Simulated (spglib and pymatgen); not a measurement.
## Ta₂Pd₃Se₈: a form to analyse

```cif
data_Pd6Se16Ta4
_chemical_formula_sum 'Ta4 Pd6 Se16'
_space_group_name_H-M_alt 'Pbam'
_space_group_IT_number 55
_space_group_name_Hall '-P 2 2ab'
_cell_length_a 11.12607
_cell_length_b 15.47467
_cell_length_c 3.58291
_cell_angle_alpha 90.000
_cell_angle_beta 90.000
_cell_angle_gamma 90.000
loop_
_atom_site_label
_atom_site_type_symbol
_atom_site_symmetry_multiplicity
_atom_site_Wyckoff_symbol
_atom_site_fract_x
_atom_site_fract_y
_atom_site_fract_z
_atom_site_occupancy
Ta1 Ta 4 h 0.19585 0.12504 0.50000 1
Pd1 Pd 4 g 0.35226 0.22490 0.00000 1
Pd2 Pd 2 a 0.00000 0.00000 0.00000 1
Se1 Se 4 h 0.42568 0.12759 0.50000 1
Se2 Se 4 h 0.22607 0.28866 0.50000 1
Se3 Se 4 g 0.02756 0.15668 0.00000 1
Se4 Se 4 g 0.22073 0.00255 0.00000 1
```

### Question
List the strongest reflections for neutron radiation (λ = 1.5401 Å).

### Answer
Simulated powder pattern, neutron, λ = 1.5401 Å (kinematic, ideal powder, no thermal factors, coherent scattering alone; the 30 strongest lines at most, above 1 %, up to 2θ = 90°):

```csv
2θ (°),I/Imax (%),hkl
9.78,34,(110)
13.93,71,(120)
26.62,31,(320)
26.74,62,(111)
28.06,44,(240)
31.84,49,(221)
34.07,60,(041)
35.04,25,(141)
35.70,25,(160)
39.03,40,(331)
40.93,39,(510)
41.46,96,(411)
42.73,54,(421)
43.97,87,(161)
49.05,42,(171)
49.45,24,(610)
50.91,100,(002)+(451)
54.83,42,(461)
57.02,68,(551)
58.81,43,(570)
67.29,35,(512)
71.73,25,(082)
73.70,27,(612)
78.79,52,(0 12 1)
81.47,55,(572)
83.58,39,(921)
87.64,28,(4 12 1)
87.88,37,(791)+(10 1 0)
89.41,32,(413)
89.55,35,(951)
```

Structure: Materials Project mp-18010, relaxed with DFT. Worked out with spglib and pymatgen to 0.01 Å.
